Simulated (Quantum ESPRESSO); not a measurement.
Cs$_{3}$YI$_{6}$, space group Fm-3m (No. 225):

```
Cs3YI6
1.0
    0.00000     6.66883     6.66883
    6.66883     0.00000     6.66883
    6.66883     6.66883     0.00000
Cs Y I
3 1 6
Direct
  0.75000   0.75000   0.75000
  0.25000   0.25000   0.25000
  0.50000   0.50000   0.50000
  0.00000   0.00000   0.00000
  0.77288   0.22712   0.22712
  0.22712   0.77288   0.77288
  0.22712   0.77288   0.22712
  0.77288   0.22712   0.77288
  0.22712   0.22712   0.77288
  0.77288   0.77288   0.22712
```
Geometry: a computed entry of the Materials Project; it was not checked against measured cells. It is Cs3YI6 in Fm-3m; whether this form has been observed was not checked. Stability against distortions was not tested. The run has no spin polarisation.

| site | Wyckoff letter | site symmetry |
|---|---|---|
| Cs1 | c | -43m |
| Cs2 | b | m-3m |
| Y | a | m-3m |
| I | e | 4mm |

Cores are frozen. I had no test against all-electron runs. Spin–orbit coupling is left out, a limit on I.

**Question.** Where does symmetry force the field gradient to vanish or to be axial, and what does PBE PAW (JTH datasets; density from pw.x of a modified build of Quantum ESPRESSO, gradients reconstructed from it by a script) give?

**Answer.** 
```csv
site,by symmetry,Vzz (a.u.),η_Q
Cs1,vanishes (cubic site),0,–
Cs2,vanishes (cubic site),0,–
Y,vanishes (cubic site),0,–
I,"axial, η = 0 (an axis of order 3 or more)",1.395,0.00
```
